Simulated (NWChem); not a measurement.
```csv
,SMILES,formula,geometry optimised at
A,CCBO,C2H7BO,PBE0/def2-SVP
B,O1C[SiH2]C=C1,C3H6OSi,B3LYP/6-31G* (spherical d)
C,C1=C[Si@@H](O1)C,C3H6OSi,B3LYP/6-31G* (spherical d)
D,CBOC,C2H7BO,PBE0/def2-SVP
```

### Question
Rank by dipole moment, lowest first, as NWChem gives it at PBE/def2-SVP. Flexible species stand in one conformer each, which need not be the lowest.

### Answer
B (0.23 D), D (1.07 D), C (1.41 D), A (1.95 D)
